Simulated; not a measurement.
# H-SiSi-Cl chair monolayer in a perpendicular field, part 2 of 2

Aim: how the H-SiSi-Cl chair monolayer screens a field along its normal, and what the field does to its bands. A positive field points along +c.

Plane-wave DFT, PBE-D3(BJ), built-in PAW.

So far, gap on the k-mesh (eV): step 2 (relaxing the slab) 1.87.

### Step 3. Single point, field 0

A sawtooth potential applies the field, turning back in the middle of the vacuum. With the dipole correction the typed value is the field outside the slab. The induced dipole is small, so the SCF threshold is tight.

The cell differs from the one that the last finished run ended in (c 39.590 → 22.307 Å).

input.yaml

```yaml
crystal:
  lattice:
    - [3.8760435496, 0.0, 0.0]
    - [-1.9380217748, 3.3567521801, 0.0]
    - [0.0, 0.0, 22.3070188756]
  atoms:
    - { symbol: Cl, position: [0.6666666667, 0.3333333333, 0.4034604557] }
    - { symbol: Si, position: [0.6666666667, 0.3333333333, 0.4963011027] }
    - { symbol: Si, position: [0.3333333333, 0.6666666667, 0.5291153945] }
    - { symbol: H, position: [0.3333333333, 0.6666666667, 0.5965395443] }
kpoints:
  mp_grid: { grid: [18, 18, 1] }
  band_path:
    path: [[0, 0, 0], [0.5, 0, 0], [0.33333333, 0.33333333, 0], [0, 0, 0]]
    npoints: 16
hamiltonian:
  xc: pbe
  dispersion: d3bj
scf:
  occupations: { method: fermi_dirac, width: 0.02585 }
  convergence: { dr2_threshold: 1.0e-10 }
efield:
  axis: 3
  dipole_correction: true
  ramp_position: 0.97
  ramp_width: 0.06
  amplitude: 0
output:
  dos: { projected: true, e_range: [-6, 5] }
  write_potential: true
  write_density: true
  volumetric_format: npy
  elf: true
```

On the command line:

```
dft run input.yaml --threads 2 --pin off --max-ram 3072MiB --backend cpu --events-out ev --progress --plain --runs-dir out
```

Numbers of over 12 decimals in the logs are rounded to 6 here.

Log:

```text
[...]
Crystal: 4 atoms, lattice volume = 290.235 Å³
Basis set: ecut = 420 eV, 5727 PW (Γ)
Bands: 12, of which v1, the nominal top of the filled ones, is band 8 counted from 1 (7 counted from 0)
Symmetry: 6 space group operations
[...]
k-points: 37 of 324 (time reversal used)
[...]
SCF iter   1: F=—  HF=-2368.791379 eV  |F-HF|=—  |Δ(HF+E_count)|=         —  Δρ=1.46e-3  dr2=3.12e-2  ethr=1.77e-3  p=0.114 e·Å  D=7.13e-2 V/Å  ΔV_dip=-1.59 eV  dr2_dipole=6.63e-3  V_vac-E_F(+/−)=3.73/5.32 eV  ⟨swp⟩=8.8  Hψ=4088  notcnv=0
efield: sawtooth ramp at fractional position 0.9700 (set: `efield.ramp_position`, or a place that a band, a saddle search or an elastic batch's reference lends), width 0.0600; the density the first Hamiltonian is built on has a dipole p = 0.114 e·Å; the dipole correction subtracts the counter field D = 7.13e-2 V/Å, which shifts the + side's vacuum level by -1.59 eV against the − side's; the planar-averaged density in the ramp window peaks in size at 3.1e-6 e/Å³
[...]
SCF iter   2: F=—  HF=-2368.800682 eV  |F-HF|=—  |Δ(HF+E_count)|=   9.30e-3  Δρ=1.86e-3  dr2=7.37e-2  ethr=1.95e-4  p=0.041 e·Å  D=2.58e-2 V/Å  ΔV_dip=-0.58 eV  dr2_dipole=1.65e-2  V_vac-E_F(+/−)=4.20/4.78 eV  ⟨swp⟩=4.5  Hψ=1239  notcnv=0  recentre
[...]
SCF iter   9: F=-2368.785473 eV  HF=-2368.785473 eV  |F-HF|=2.73e-12  |Δ(HF+E_count)|=   6.35e-9  Δρ=1.39e-7  dr2=6.75e-11  ethr=1.00e-12  p=0.080 e·Å  D=4.98e-2 V/Å  ΔV_dip=-1.11 eV  dr2_dipole=2.38e-13  V_vac-E_F(+/−)=3.95/5.07 eV  ⟨swp⟩=3.5  Hψ=1997  notcnv=0
SCF 1 converged in 9 iterations: F = -2368.785473 eV  dr2 = 6.75e-11
[...]
NSCF: frozen V_eff on 49 k-points
efield: sawtooth ramp at fractional position 0.9700 (kept from the solve that this one continues, or follows in the run), width 0.0600; the density the first Hamiltonian is built on has a dipole p = 0.080 e·Å; the dipole correction subtracts the counter field D = 4.98e-2 V/Å, which shifts the + side's vacuum level by -1.11 eV against the − side's; the planar-averaged density in the ramp window peaks in size at 8.0e-7 e/Å³
[...]
SCF converged after 9 iterations
Free energy (F): -2368.785473 eV
[...]
Internal energy: -2368.785473 eV  (E = F + TS)
E sigma→0 (E₀):  -2368.785473 eV
Fermi energy:    -2.167917 eV
Dipole field:    D = 0.049850 V/Å  (p = 0.079956 e·Å, saw-weighted, corrected)
Work function:   Φ+ = 3.9549 eV   Φ− = 5.0669 eV
Levels:          The Fermi level and band energies are counted from a zero that moves with the ramp; work functions are not
[...]
--- Band table (eV; the first three rows and the last of 37) ---
  k-point 0: bands = [... 4 lower, -5.4492, -5.4492, -3.0974, -3.0974, -1.2255, 0.6140, 0.6175, 0.6175]
  k-point 1: bands = [... 4 lower, -5.5176, -5.4661, -3.3704, -3.1567, -1.0237, 0.5532, 0.7344, 0.7462]
  k-point 2: bands = [... 4 lower, -5.7168, -5.5146, -3.9210, -3.3097, -0.7207, 0.4365, 1.0750, 1.1029]
  k-point 36: bands = [... 4 lower, -7.0156, -6.9571, -5.4367, -5.3082, 0.4386, 1.2581, 2.0567, 3.4542]
```

Wall time 12 s (2 threads of Arm Neoverse V1, shared host); peak memory 0.5 GiB; 25 s of CPU time.

Reading the cycles: dr2 is the Hartree energy of the density residual (eV), the measure of convergence; HF is the Harris–Foulkes estimate of the energy, which meets the free energy F at convergence.

This step gave:

```yaml
dipole_along_the_normal: 0.07996 e·Å
gap_along_the_path: 1.872 eV
smallest_direct_gap_along_the_path: 1.872 eV
step_between_the_vacuum_levels: -1.112 eV
ionisation_energy_upper_face: 4.884 eV
electron_affinity_upper_face: 3.012 eV
ionisation_energy_lower_face: 5.996 eV
gap_the_smaller_of_path_and_mesh: 1.872 eV
```

Running mean over a fixed 2.5 Å (it still follows the layers) of the planar mean; the ramp of the sawtooth is left out. The electron's electrostatic potential energy less the Fermi level by z:

| z (Å) | electron's electrostatic potential energy less the Fermi level (eV) |
| --- | --- |
| 2.97 | 5.07 |
| 3.42 | 5.07 |
| 3.87 | 5.07 |
| 4.31 | 5.07 |
| 4.76 | 5.07 |
| 5.20 | 5.07 |
| 5.65 | 5.06 |
| 6.10 | 5.06 |
| 6.54 | 5.01 |
| 6.99 | 4.80 |
| 7.44 | 3.90 |
| 7.88 | 2.40 |
| 8.33 | 1.12 |
| 8.77 | 0.449 |
| 9.22 | -0.435 |
| 9.67 | -2.06 |
| 10.11 | -3.74 |
| 10.56 | -5.17 |
| 11.00 | -6.38 |
| 11.30 | -6.85 |
| 11.75 | -6.59 |
| 12.19 | -5.21 |
| 12.64 | -2.75 |
| 13.09 | -0.0270 |
| 13.53 | 2.02 |
| 13.98 | 3.00 |
| 14.43 | 3.42 |
| 14.87 | 3.80 |
| 15.32 | 3.92 |
| 15.76 | 3.95 |
| 16.21 | 3.95 |
| 16.66 | 3.95 |
| 17.10 | 3.95 |
| 17.55 | 3.95 |
| 17.99 | 3.95 |
| 18.44 | 3.95 |
| 18.89 | 3.95 |
| 19.33 | 3.95 |

The density of states has structure finer than the step of the table below, so its rows give means over 0.2 eV, whole bins alone (the curve runs from -6 to 2.46 eV). Peaks (eV: height): -5.12: 7.14, -4.70: 12.0, -4.35: 5.25, -3.82: 3.58, -3.30: 7.90.

The density of states by energy, zero at the Fermi level of the run, which the smearing sets inside the gap; means over each step:

energy (eV), density of states (states/eV a cell) and a bar:
```
     -5.6        0.0 
     -5.4        1.0 ######
     -5.2        3.9 #######################
     -5.0        2.1 #############
     -4.8        3.8 #######################
     -4.6        5.0 ##############################
     -4.4        3.9 #######################
     -4.2        1.8 ###########
     -4.0        2.1 #############
     -3.8        2.9 #################
     -3.6        1.9 ###########
     -3.4        4.8 #############################
     -3.2        3.4 ####################
     -3.0        2.0 ############
     -2.8        1.6 ##########
     -2.6        1.5 #########
     -2.4        1.5 #########
     -2.2        1.7 ##########
     -2.0        1.8 ###########
     -1.8        1.1 #######
     -1.6        0.8 #####
     -1.4        0.7 ####
     -1.2        0.6 ###
     -1.0        0.4 ##
     -0.8        0.0 
     -0.6        0.0 
     -0.4        0.0 
     -0.2        0.0 
      0.0        0.0 
      0.2        0.0 
      0.4        0.0 
      0.6        0.0 
      0.8        0.0 
      1.0        0.4 ###
      1.2        1.1 #######
      1.4        1.2 #######
      1.6        1.6 ##########
      1.8        1.1 #######
      2.0        1.1 ######
      2.2        1.7 ##########
```

Projected DOS per atom over height of the atomic layer and energy from the Fermi level. Layers: Cl Si Si H from below.

Values in states/eV, 22 rows by 4 columns, each cell a mean:
```
0.37 1.06 0.31 0.07
0.08 0.49 0.33 0.07
0.07 0.63 0.49 0.08
0.02 0.34 0.32 0.02
0.00 0.00 0.00 0.00
0.00 0.00 0.00 0.00
0.00 0.00 0.00 0.00
0.00 0.00 0.00 0.00
0.01 0.02 0.03 0.00
0.09 0.19 0.26 0.00
0.19 0.25 0.36 0.00
0.50 0.41 0.65 0.00
0.62 0.29 0.55 0.01
0.86 0.18 0.47 0.04
1.87 0.19 0.62 0.29
2.11 0.40 0.38 0.22
1.44 0.64 0.33 0.05
1.17 0.61 0.65 0.35
2.06 0.92 1.07 0.48
1.04 0.79 0.71 0.19
0.42 0.25 0.26 0.09
0.00 0.00 0.00 0.00
```
Columns: height of the atomic layer (Å) from 9 to 13.3 (not evenly spaced); rows upwards: energy from the Fermi level (eV) from -5.96 to 2.41.

Electronic bands along the path, in eV, zero at the Fermi level of the run, which the smearing sets inside the gap:

| point | band 5 | band 6 | band 7 | band 8 | band 9 | band 10 | band 11 | band 12 |
| --- | --- | --- | --- | --- | --- | --- | --- | --- |
| Γ | -3.28 | -3.28 | -0.93 | -0.93 | 0.94 | 2.78 | 2.79 | 2.79 |
| halfway | -4.29 | -3.56 | -2.91 | -1.63 | 1.37 | 2.66 | 3.77 | 4.68 |
| M | -4.71 | -3.82 | -3.42 | -2.05 | 0.96 | 2.18 | 3.81 | 5.48 |
| halfway | -4.72 | -4.36 | -3.35 | -2.72 | 2.35 | 2.66 | 3.84 | 4.48 |
| K | -4.85 | -4.79 | -3.27 | -3.14 | 2.61 | 3.43 | 4.22 | 5.62 |
| halfway | -4.45 | -3.84 | -2.95 | -2.20 | 2.26 | 3.04 | 3.61 | 3.98 |
| Γ | -3.28 | -3.28 | -0.93 | -0.93 | 0.94 | 2.78 | 2.79 | 2.79 |

The electronic bands as a text plot (rows in eV, shown from -8.4 to 2.8 only):

```
    2.6 |+++++++++++++++++        ++++++++++++++++++   ++++++++++
    2.1 |                 +++++++++                 +++++
    1.6 |    ++++++             ++                       ++++
    1.2 |++++      +++++++++++++                             ++++
    0.7 |
    0.2 |
   -0.2 |
   -0.7 |
   -1.2 |*******                                          *******
   -1.6 |   *   ******                                 ***  *
   -2.1 |    ***      ***********                   ***   **
   -2.6 |       ***              ***            ****   ***
   -3.0 |          ***              *******************
   -3.5 |**************************************       ***********
   -3.9 |      ****     **********               ***** ***
   -4.4 |*****************        ****       ****  **************
   -4.9 |          ***    ****************************
   -5.3 |             **********************
   -5.8 |
   -6.3 |
   -6.7 |************                               *************
   -7.2 |            ****                       ****
   -7.7 |                ***                 ***
   -8.1 |                   *****************
         Γ                   M           K                      Γ
```

Electrostatic potential energy in the ca plane at fractional y = 0.333, with atoms of Cl and Si within 0.2 Å of it. With pseudopotentials it is smooth inside the atoms' cores, unlike the true potential.

Values in eV, 6 rows by 16 columns, each cell a mean:
```
  2   3   3   3   3   2  -6 -11  -9 -15  -2   1   2   2   2   2
  2   3   3   3   3   2 -27 -39 -27 -42  -5   1   2   2   2   2
  2   3   3   3   3   2 -22 -34 -23 -37  -4   1   2   2   2   2
  2   3   3   3   3   2  -1  -3  -4  -8  -2   1   2   2   2   2
  2   3   3   3   3   3   3   2   0  -4  -3   1   2   2   2   2
  2   3   3   3   3   3   2   2   0  -4  -3   1   2   2   2   2
```
Columns run along c (16.0 Å, from fractional 0.09 to 0.81 of the cell; values clipped at the 3rd and 97th percentile), rows up along a (3.9 Å). Atoms in or near the plane, at fractional coordinates: Cl at (0.40, 0.67), Si at (0.50, 0.67).

ELF in the ca plane at fractional y = 0.333, with atoms of Cl and Si within 0.2 Å of it. It is the smooth field of the valence electrons, not physical close to the nuclei.

Values, 6 rows by 16 columns, each cell a mean:
```
0.00 0.00 0.03 0.50 0.86 0.59 0.59 0.74 0.16 0.05 0.01 0.00 0.00 0.00 0.00 0.00
0.00 0.00 0.05 0.61 0.66 0.76 0.37 0.43 0.10 0.00 0.00 0.00 0.00 0.00 0.00 0.00
0.00 0.00 0.05 0.60 0.77 0.75 0.41 0.54 0.11 0.01 0.00 0.00 0.00 0.00 0.00 0.00
0.00 0.00 0.02 0.41 0.79 0.46 0.62 0.75 0.21 0.16 0.03 0.00 0.00 0.00 0.00 0.00
0.00 0.00 0.00 0.05 0.15 0.07 0.44 0.57 0.39 0.59 0.15 0.00 0.00 0.00 0.00 0.00
0.00 0.00 0.01 0.12 0.34 0.14 0.50 0.63 0.34 0.48 0.11 0.00 0.00 0.00 0.00 0.00
```
Columns run along c (16.0 Å, from fractional 0.20 to 0.92 of the cell), rows up along a (3.9 Å). Atoms in or near the plane, at fractional coordinates: Cl at (0.40, 0.67), Si at (0.50, 0.67).

Valence density in the ca plane at fractional y = 0.333, with atoms of Cl and Si within 0.2 Å of it. It is the smooth field of the valence electrons, not physical close to the nuclei.

Ten steps, logarithmic in the rise over the least value, from '0' (0.0 e/Å³) to '9' (1.7 e/Å³), each cell a mean:
```
00000000124677655566653211000000000000000000
00000000146899876667653210000000000000000000
00000000258989987545653210000000000000000000
00000000258989987545653210000000000000000000
00000000247999976667653210000000000000000000
00000000135787655667653211000000000000000000
00000000013454434566654321100000000000000000
00000000001222223455554332100000000000000000
00000000001122223455554332100000000000000000
00000000012344333456654321100000000000000000
```
Columns run along c (16.0 Å, from fractional 0.20 to 0.92 of the cell), rows up along a (3.9 Å). Atoms in or near the plane, at fractional coordinates: Cl at (0.40, 0.67), Si at (0.50, 0.67).

The gap is 1.87 eV, with the valence edge 4.88 eV and the conduction edge 3.01 eV under the upper vacuum level.

### Step 4. Single point, field 0.1 V/Å

Edit input.yaml of step 3 so:

```diff
@@ -26,5 +26,4 @@
   ramp_width: 0.06
-  amplitude: 0
+  amplitude: 0.1
 output:
-  dos: { projected: true, e_range: [-6, 5] }
   write_potential: true
@@ -32,2 +31 @@
   volumetric_format: npy
-  elf: true
```

Log:

```text
[...]
Crystal: 4 atoms, lattice volume = 290.235 Å³
Basis set: ecut = 420 eV, 5727 PW (Γ)
Bands: 12, of which v1, the nominal top of the filled ones, is band 8 counted from 1 (7 counted from 0)
Symmetry: 6 space group operations
[...]
k-points: 37 of 324 (time reversal used)
[...]
--- Band table (eV; the first three rows and the last of 37) ---
  k-point 0: bands = [... 4 lower, -5.4964, -5.4964, -3.1156, -3.1156, -1.2399, 0.6025, 0.6025, 0.6647]
  k-point 1: bands = [... 4 lower, -5.5638, -5.5131, -3.3892, -3.1751, -1.0383, 0.5493, 0.7312, 0.7775]
  k-point 2: bands = [... 4 lower, -5.7593, -5.5611, -3.9422, -3.3287, -0.7353, 0.4339, 1.0878, 1.1343]
  k-point 36: bands = [... 4 lower, -7.0536, -6.9761, -5.4745, -5.3367, 0.4247, 1.2545, 2.0579, 3.4393]
[key lines of the parts left out:]
SCF converged after 12 iterations
Free energy (F): -2368.795143 eV
Fermi energy:    -2.183906 eV
Dipole field:    D = 0.070724 V/Å  (p = 0.113436 e·Å, saw-weighted, corrected)
```

Elapsed: 13 s, on 2 threads; peak memory 0.48 GiB; 26 s of CPU time.

The dipole is 0.113 e·Å, 0.0335 e·Å from its value without field, and the gap 1.876 eV.

### Step 5. Single point, field -0.1 V/Å

Edit input.yaml of step 4 so:

```diff
@@ -26,3 +26,3 @@
   ramp_width: 0.06
-  amplitude: 0.1
+  amplitude: -0.1
 output:
```

Log:

```text
[...]
Crystal: 4 atoms, lattice volume = 290.235 Å³
Basis set: ecut = 420 eV, 5727 PW (Γ)
Bands: 12, of which v1, the nominal top of the filled ones, is band 8 counted from 1 (7 counted from 0)
Symmetry: 6 space group operations
[...]
k-points: 37 of 324 (time reversal used)
[...]
--- Band table (eV; the first three rows and the last of 37) ---
  k-point 0: bands = [... 4 lower, -5.4028, -5.4028, -3.0799, -3.0799, -1.2119, 0.5334, 0.6319, 0.6319]
  k-point 1: bands = [... 4 lower, -5.4723, -5.4199, -3.3522, -3.1389, -1.0100, 0.5353, 0.6810, 0.7606]
  k-point 2: bands = [... 4 lower, -5.6751, -5.4691, -3.9003, -3.2912, -0.7071, 0.4294, 0.9849, 1.1172]
  k-point 36: bands = [... 4 lower, -6.9782, -6.9395, -5.3993, -5.2796, 0.4513, 1.2603, 2.0537, 3.4682]
[key lines of the parts left out:]
SCF converged after 12 iterations
Free energy (F): -2368.779153 eV
Fermi energy:    -2.152583 eV
Dipole field:    D = 0.028943 V/Å  (p = 0.046423 e·Å, saw-weighted, corrected)
```

Wall time 13 s (2 threads); peak memory 0.48 GiB; 26 s of CPU time.

The dipole is 0.0464 e·Å, -0.0335 e·Å from its value without field, and the gap 1.868 eV.

### Step 6. Response, atoms held

This step: plane-wave DFT, PBE-D3(BJ), built-in PAW; response to a field along the normal, atoms held.

The dipoles give the slope, and the difference of two potentials shows where the field is screened.

This step gave:

| Item | Value |
| --- | --- |
| equivalent conductor thickness p/(ε₀AE) | 4.660 Å |
| distance between the outer atoms | 4.307 Å |

Dipole of the cell against applied field:

| applied field (V/Å) | dipole of the cell (e·Å) |
| --- | --- |
| -0.1000 | 0.0464 |
| 0.0000 | 0.0800 |
| 0.1000 | 0.113 |

Local field over the applied field, running mean. From the potentials at -0.1 and 0.1 V/Å; running mean over 2.5 Å. Local field over applied field against z:

z (Å), local field over applied field and a bar from the least value:
```
      4.5      1.000 ##############################
      5.0      0.999 ##############################
      5.5      0.998 ##############################
      6.0      0.990 ##############################
      6.5      0.967 #############################
      7.0      0.901 ###########################
      7.5      0.769 ######################
      8.0      0.605 ################
      8.5      0.444 ###########
      9.0      0.314 ######
      9.5      0.235 ###
     10.0      0.185 ##
     10.5      0.145 
     11.0      0.138 
     11.5      0.147 
     12.0      0.160 #
     12.5      0.249 ####
     13.0      0.413 ##########
     13.5      0.571 ###############
     14.0      0.710 ####################
     14.5      0.841 ########################
     15.0      0.933 ############################
     15.5      0.976 #############################
     16.0      0.992 ##############################
     16.5      0.998 ##############################
     17.0      0.999 ##############################
     17.5      1.000 ##############################
     18.0      1.000 ##############################
```

Electrons, planar mean, per unit field. Induced electron density against z:

z (Å), induced electron density (e/Å³ per V/Å) and a bar from the least value:
```
      4.5    0.00000 ##############
      5.0    0.00000 ##############
      5.5    0.00001 ##############
      6.0    0.00003 ##############
      6.5    0.00013 ###############
      7.0    0.00045 ################
      7.5    0.00144 #####################
      8.0    0.00338 ##############################
      8.5    0.00346 ##############################
      9.0    0.00038 ################
      9.5   -0.00011 ##############
     10.0   -0.00128 #########
     10.5    0.00063 #################
     11.0    0.00309 ############################
     11.5   -0.00047 ############
     12.0   -0.00272 ##
     12.5   -0.00044 ############
     13.0   -0.00114 #########
     13.5   -0.00317 
     14.0   -0.00213 #####
     14.5   -0.00091 ##########
     15.0   -0.00032 #############
     15.5   -0.00010 ##############
     16.0   -0.00003 ##############
     16.5   -0.00001 ##############
     17.0    0.00000 ##############
     17.5    0.00000 ##############
     18.0    0.00000 ##############
```

The smaller of the gaps on the path and on the k-mesh, counted as 0 under 0.03 eV. The gap by applied field:

| applied field (V/Å) | gap (eV) |
| --- | --- |
| -0.1000 | 1.87 |
| 0.0000 | 1.87 |
| 0.1000 | 1.88 |

By hand: between -0.1 and 0.1 V/Å the dipole changes by 0.06701 e·Å, a slope of 0.3351 e·Å²/V. A perfect conductor of thickness t has p = ε₀AEt, so t = 180.95 × 0.3351 / 13.011 = 4.66 Å (e/ε₀ = 180.95 V·Å, A in Å²).

The induced dipole is that of a conductor 4.66 Å thick.

### Step 7. Summary of results

```
gap without field                          : 1.87 eV
ionisation energy, upper face              : 4.88 eV
electron affinity, upper face              : 3.01 eV
step between the vacuum levels             : -1.11 eV
equivalent conductor thickness, atoms held : 4.66 Å
```

The induced dipole equals that of a perfect conductor 4.66 Å thick, while the outer atoms lie 4.31 Å apart; an out-of-plane ε follows only once a thickness t is chosen, by 1 − 1/ε = 4.66 Å / t. The two faces differ: the vacuum level above lies 1.11 eV lower than the one below. The gap stays within 0.01 eV of 1.87 eV over the fields run, up to 0.1 V/Å in size. Semilocal functionals give gaps that are too small, and excitons are not included.

[Logs are printed without paths, hosts, clocks, repeated set-up lines and the standing remarks that a program may print on its own settings, such as how far it seeks lower states.]

[Hosts, paths, dates, database ids (printed as entryN), source tags and the programs' standing remarks are cut or masked in the printed files.]

[Maps of the electrostatic potential energy from the program leave out the sawtooth potential of an applied field or a dipole correction, so their vacuum need not be flat; planar profiles and work functions include it.]

[The density of states shown here was stored with 400 of the rows of the run's finer table, so its peaks can read low, often by over a quarter, or be missed, and its means over a window can be off by a tenth or more.]
